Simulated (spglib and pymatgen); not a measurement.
# Be₂W in P6₃/mmc

Space group P6₃/mmc (No. 194); a = b = 4.444 Å, c = 7.307 Å, α = β = 90.00°, γ = 120.00°

```
atom  site  symmetry       x       y       z
----  ----  --------  ------  ------  ------
Be      2a      -3m.  0.0000  0.0000  0.0000
Be      6h       mm2  0.3402  0.1701  0.2500
W       4f       3m.  0.3333  0.6667  0.0633
```

Task: Do the factor-group analysis of the Γ-point phonons.

Result: Point group 6/mmm, 12 atoms in the primitive cell, 36 modes. Γ = 2A1g + A2g + 2B1g + 2E1g + 3E2g + 3A2u + B1u + 3B2u + 4E1u + 3E2u. Acoustic: A2u + E1u. IR active: 2A2u + 3E1u. Raman active: 2A1g + 2E1g + 3E2g. Silent: A2g + 2B1g + B1u + 3B2u + 3E2u. (Labels as in phonopy's character tables, standard setting.)

Task: State what symmetry allows for the dielectric, piezoelectric and elastic tensors.

Result: 
```
Item                                                                                    Value
------------------------  -------------------------------------------------------------------
Point group                                                                             6/mmm
Centre of inversion                                                                       yes
Chiral (Sohncke) group                                                                     no
Spontaneous polarisation                                                            forbidden
Dielectric tensor                                       2 independent; non-zero ε11, ε22, ε33
Piezoelectric tensor                                                                 all zero
Elastic tensor            5 independent; non-zero C11, C12, C13, C22, C23, C33, C44, C55, C66
```

(Cartesian frame: a along x, b in the xy plane; Voigt indices.)

Coordinates from mp-11282 of the Materials Project (computed, not measured). (spglib and pymatgen; tolerance 0.01 Å.)
